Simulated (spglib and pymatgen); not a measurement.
Space group C2/m (No. 12); a = 5.928 Å, b = 9.826 Å, c = 5.643 Å, α = γ = 90.00°, β = 94.94°

| atom | site | symmetry | x | y | z |
|---|---|---|---|---|---|
| Li | 8j | 1 | 0.1611 | 0.1710 | 0.6247 |
| Ca | 4g | 2 | 0.0000 | 0.3220 | 0.0000 |
| Mg | 2a | 2/m | 0.0000 | 0.0000 | 0.0000 |
| Si | 4i | m | 0.3217 | 0.0000 | 0.3670 |
| N | 4i | m | 0.1220 | 0.5000 | 0.3131 |
| N | 8j | 1 | 0.1780 | 0.1446 | 0.2521 |

Question: Which lines does a powder of this crystal give with neutron radiation (λ = 1.5401 Å)?

Answer: Simulated powder pattern, neutron, λ = 1.5401 Å (kinematic, ideal powder, no thermal factors, coherent scattering alone; the 30 strongest lines at most, above 1 %, up to 2θ = 90°):

```tsv
2θ (°)	d (Å)	I/Imax (%)	hkl
18.03	4.913	23	(020)
22.73	3.908	44	(-1 1 1)
24.03	3.700	14	(021)
31.79	2.811	22	(002)
32.99	2.712	60	(-2 0 1)
34.50	2.597	14	(-1 3 1)
35.49	2.527	13	(201)
35.73	2.510	100	(131)
44.14	2.050	43	(-1 3 2)
46.12	1.966	15	(132)
46.42	1.954	24	(202)+(-2 2 2)
48.49	1.875	14	(-3 1 1)
54.30	1.687	48	(330)
56.09	1.638	21	(060)
57.57	1.599	16	(-1 3 3)
60.04	1.539	13	(133)
60.69	1.524	13	(203)
66.44	1.406	13	(004)
66.63	1.402	41	(-2 6 1)+(332)
66.80	1.399	21	(401)+(-4 2 1)
70.56	1.333	16	(-1 7 1)
72.37	1.304	12	(153)
75.69	1.255	15	(262)
75.72	1.255	23	(-4 4 1)
78.27	1.220	13	(044)
81.07	1.185	17	(-3 1 4)
83.31	1.159	15	(-2 4 4)
86.34	1.126	9.9	(082)
87.29	1.116	10.0	(263)
88.12	1.107	14	(-5 3 1)
```

Coordinates from mp-1020016 of the Materials Project (computed, not measured). Worked out with spglib and pymatgen to 0.01 Å.
